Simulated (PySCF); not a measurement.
Gas-phase reaction: C2F6 ⇌ F + C2F5

Energies from PySCF, thermal terms from the rigid-rotor harmonic-oscillator model, ideal gas at 1 bar. † marks an energy on the PBE0/def2-TZVP geometry and frequencies; other levels use their own. CCSD(T) freezes the core. Open shells (unrestricted): F (multiplicity 2), C2F5 (multiplicity 2); the rest are closed-shell singlets. Spin-orbit splitting is ignored; it lowers the true energy and changes the entropy of F. C2F5: computed as isolated molecules; such fragments, hydroxides, amides, oligomers or adducts are transient or little studied in the gas. CCSD(T) isn't extrapolated to the basis-set limit.

BLYP/def2-TZVP† gives ΔH°(298 K) = 497 kJ.

Question: What do PBE0/def2-TZVP, PBE0/def2-QZVP†, CCSD(T)/def2-SVP† give?

Answer: PBE0/def2-TZVP: 506 kJ; PBE0/def2-QZVP†: 505 kJ; CCSD(T)/def2-SVP†: 509 kJ. For scale, ΔH°(298 K) is 497 kJ at this level, 528 kJ at ωB97M-V/def2-TZVP†, and runs from 346 to 632 kJ over the 18 levels computed.
